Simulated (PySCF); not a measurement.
Gas-phase reaction: 2 CHF + 3 H₂ → 2 HF + C₂H₆

Computed with PySCF (xtb for GFN2) and rigid-rotor harmonic-oscillator thermochemistry at 1 bar. † marks an energy on the PBE0/def2-TZVP geometry and frequencies; other levels use their own. MP2 freezes the core. 6-31G* has spherical d functions here. All species are closed-shell singlets. B3LYP is the form with VWN-RPA correlation. CHF: computed as isolated molecules; such fragments, hydroxides, amides, oligomers or adducts are transient or little studied in the gas. MP2 isn't extrapolated to the basis-set limit; its ΔH°(298 K) is -958.7 kJ in def2-SVP and -973.0 kJ in def2-TZVPP. The harmonic model lacks anharmonicity and excited electronic states, which grow with temperature; levels with a mode under 35 cm⁻¹ are left out. Internal rotation in C₂H₆ is treated as a harmonic vibration of one conformer, which makes the entropy rough.

```csv
level,"ΔE electronic, kJ","ΔH°(298 K), kJ","ΔS°(298 K), J/K","ΔG°(2000 K), kJ"
B3LYP/6-31G*,-903,-821,-262,-248
BLYP/def2-TZVP†,-922,-837,-263,-266
GFN2-xTB,-1005,-913,-264,-336
HF/def2-TZVP†,-925,-841,-263,-269
MP2/def2-SVP†,-1043,-959,-263,-387
PBE/def2-SVP,-977,-896,-264,-325
PBE0/def2-QZVP†,-1049,-965,-263,-393
LDA/def2-TZVP†,-1100,-1016,-263,-444
ωB97M-V/def2-TZVP†,-976,-892,-263,-320
```
ΔH° is lowest at LDA/def2-TZVP† and highest at B3LYP/6-31G*. No reference value is set beside these.
